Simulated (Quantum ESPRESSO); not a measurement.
```
Cs3InF6
1.0
    0.00000     4.85882     4.85882
    4.85882     0.00000     4.85882
    4.85882     4.85882     0.00000
Cs In F
3 1 6
Direct
  0.75000   0.75000   0.75000
  0.25000   0.25000   0.25000
  0.50000   0.50000   0.50000
  0.00000   0.00000   0.00000
  0.78591   0.21409   0.21409
  0.21409   0.78591   0.78591
  0.21409   0.78591   0.21409
  0.78591   0.21409   0.78591
  0.21409   0.21409   0.78591
  0.78591   0.78591   0.21409
```
Geometry: a computed entry of the Materials Project; it was not checked against measured cells. It is Cs3InF6 in Fm-3m; whether this form has been observed was not checked. Stability against distortions was not tested. Forces on the atoms reach 0.22 eV/Å at this level.

A lattice sum over point charges, one formal value an element (Cs +1, In +3, F -1), with no Sternheimer factor, costs far less than a self-consistent run. Taken along the main axis of each site's self-consistent tensor, it gives:

```tsv
site	V along that axis, point charges (a.u.)
F (atoms 5, 6, 7, 8, 9, 10)	0.083
```

**Question.** How do the values of the PAW reconstruction of the field gradient on a scalar-relativistic PBE ground state (a modified build of Quantum ESPRESSO, JTH datasets) compare?

**Answer.** 
```csv
site,"Vzz, PAW (a.u.)",PAW over point charges
F,0.662,7.9
```
  Cores are frozen. Against all-electron runs on small test molecules, this scheme's |Vzz| missed by −6 to +4 % (−29 % in KF) on F.
